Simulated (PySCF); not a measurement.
Gas-phase reaction: 2 CH3GeH3 + 4 CH → Ge2H6 + 2 C3H5 (allyl)

Method: PySCF energies plus ideal-gas RRHO corrections (1 bar). † marks an energy on the PBE0/def2-TZVP geometry and frequencies; other levels use their own. 6-31G* has spherical d functions here. Open shells (unrestricted): CH (multiplicity 2), C3H5 (allyl) (multiplicity 2); the rest are closed-shell singlets. Spin-orbit splitting is ignored; it lowers the true energy and changes the entropy of CH. B3LYP is the form with VWN-RPA correlation. Ge: all electrons, no relativistic terms. Warning, spin contamination: CH (B3LYP/def2-TZVP†, BLYP/def2-TZVP†, M06-2X/def2-TZVP†, PBE/def2-TZVP†, PBE0/def2-QZVP†, PBE0/def2-TZVP, r2SCAN/def2-TZVP†, LDA/def2-TZVP†, ωB97X-V/def2-TZVP†).

| level | ΔH°(298 K), kJ |
|---|---|
| B3LYP/6-31G* | ? |
| B3LYP/def2-TZVP† | -1971 |
| BLYP/def2-TZVP† | -1968 |
| M06-2X/def2-TZVP† | ? |
| PBE/def2-TZVP† | -2099 |
| PBE0/def2-QZVP† | -2054 |
| PBE0/def2-TZVP | ? |
| r2SCAN/def2-TZVP† | -2056 |
| LDA/def2-TZVP† | ? |
| ωB97X-V/def2-TZVP† | -1973 |

Task: Some entries are withheld; supply them.

Result: 
- B3LYP/6-31G*, ΔH°(298 K), kJ: -2002
- M06-2X/def2-TZVP†, ΔH°(298 K), kJ: -1975
- PBE0/def2-TZVP, ΔH°(298 K), kJ: -2055
- LDA/def2-TZVP†, ΔH°(298 K), kJ: -2367
